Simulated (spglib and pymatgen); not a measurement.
## Ni$_{2}$P$_{2}$O$_{7}$ in C2/m

Space group C2/m (No. 12); a = 6.401 Å, b = 8.217 Å, c = 4.451 Å, α = γ = 90.00°, β = 102.68°

```tsv
atom	site	symmetry	x	y	z
Ni	4h	2	0.5000	0.1867	0.5000
P	4i	m	0.2791	0.5000	0.0921
O	2a	2/m	0.0000	0.0000	0.0000
O	4i	m	0.3799	0.0000	0.2176
O	8j	1	0.2700	0.3455	0.2774
```

Question: What layers does a cut along (010) meet, and what is the surface unit cell?

Answer: Surface mesh 4.451 Å × 6.401 Å, angle 102.7°, area 27.79 Å². The stacking repeats (up to a lateral shift) every 4.109 Å. Layers (atoms within 0.1 Å grouped), per mesh:

```json
[
 {"layer": "1", "height (Å)": "0.00", "atoms": "O2", "gap to next (Å)": "0.26"},
 {"layer": "2", "height (Å)": "0.26", "atoms": "Ni", "gap to next (Å)": "1.04"},
 {"layer": "3", "height (Å)": "1.31", "atoms": "Ni", "gap to next (Å)": "0.26"},
 {"layer": "4", "height (Å)": "1.57", "atoms": "O2", "gap to next (Å)": "1.27"},
 {"layer": "5", "height (Å)": "2.84", "atoms": "O3 P2", "gap to next (Å)": "1.27"}
]
```

The structure is the DFT-relaxed one (GGA, GGA+U or r2SCAN) of Materials Project entry mp-18819. Worked out with spglib and pymatgen to 0.01 Å.
